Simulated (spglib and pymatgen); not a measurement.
Simulated powder pattern, Fe Kα, λ = 1.93735 Å (kinematic, ideal powder, no thermal factors, no anomalous dispersion; the 14 strongest lines at most, above 1 %, up to 2θ = 90°):

| 2θ (°) | I/Imax (%) |
|---|---|
| 34.96 | 24 |
| 38.76 | 24 |
| 40.14 | 100 |
| 53.18 | 15 |
| 62.70 | 19 |
| 71.09 | 20 |
| 73.85 | 3.0 |
| 76.20 | 22 |
| 77.10 | 16 |
| 83.15 | 3.0 |
| 86.67 | 4.2 |

Task: To which candidate does the pattern belong?
A. Pr3Nd, I4/mmm (No. 139), a = b = 5.2589 Å, c = 10.4863 Å, α = β = γ = 90.00°
B. SmBi3, I4/mmm (No. 139), a = b = 4.6522 Å, c = 11.3125 Å, α = β = γ = 90.00°
C. PrSm3, P6₃/mmc (No. 194), a = b = 7.4477 Å, c = 5.8389 Å, α = β = 90.00°, γ = 120.00°
D. Pm3Pr, I4/mmm (No. 139), a = b = 5.2069 Å, c = 10.3480 Å, α = β = γ = 90.00°

Result: C, PrSm3, P6₃/mmc (No. 194), a = b = 7.4477 Å, c = 5.8389 Å, α = β = 90.00°, γ = 120.00°

Other candidates: SmBi3, DFT-relaxed, Materials Project mp-972658; Pm3Pr, DFT-relaxed, Materials Project mp-1186526; Pr3Nd, DFT-relaxed, Materials Project mp-1186724.

The structure is the DFT-relaxed one (GGA, GGA+U or r2SCAN) of Materials Project entry mp-1186487. (spglib and pymatgen; tolerance 0.01 Å.)
